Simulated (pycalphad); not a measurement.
Source of the numbers: pycalphad with the COST 507 light-alloy database (1999); pressure 1 atm. These are 1990s assessments: newer ones move some temperatures and phases. Kinetics are ignored, which matters at the lower temperatures.

Molar enthalpy of Ti-38.1Al (wt.%) in equilibrium (SER reference):

| T (K) | H (kJ/mol) | phases |
|---|---|---|
| 2600 | 63.63 | liquid |
| 2480 | 58.98 | liquid |
| 2360 | 54.34 | liquid |
| 2240 | 49.70 | liquid |
| 2120 | 45.05 | liquid |
| 2000 | 40.41 | liquid |
| 1880 | 35.77 | liquid |
| 1840 | 34.22 | liquid |
| 1800 | 32.69 | liquid |
| 1760 | 30.33 | liquid + hcp |
| 1680 | 7.33 | ALTI + hcp |
| 1640 | 4.83 | ALTI |
| 1520 | 0.04 | ALTI |
| 1400 | -4.63 | ALTI |
| 1280 | -9.18 | ALTI |
| 1160 | -13.60 | ALTI |
| 1040 | -17.90 | ALTI |
| 920 | -22.11 | ALTI |
| 800 | -26.08 | ALTI |
| 680 | -29.75 | ALTI |
| 560 | -33.22 | ALTI |

Cooling from 1800 K to 1680 K, across the freezing range, releases 25.4 kJ/mol, or 686 J/g. The slope is 38 J/(mol K) in the liquid and 63 J/(mol K) just below the solidus, where it includes any heat of precipitation. Liquidus 1763 K, solidus 1717 K. Changes were sought between steps of 40 K, so a narrower field can be missed.

Database names, with the compositions (at.%) that they take in these runs: ALTI: Al 52 Ti 47.
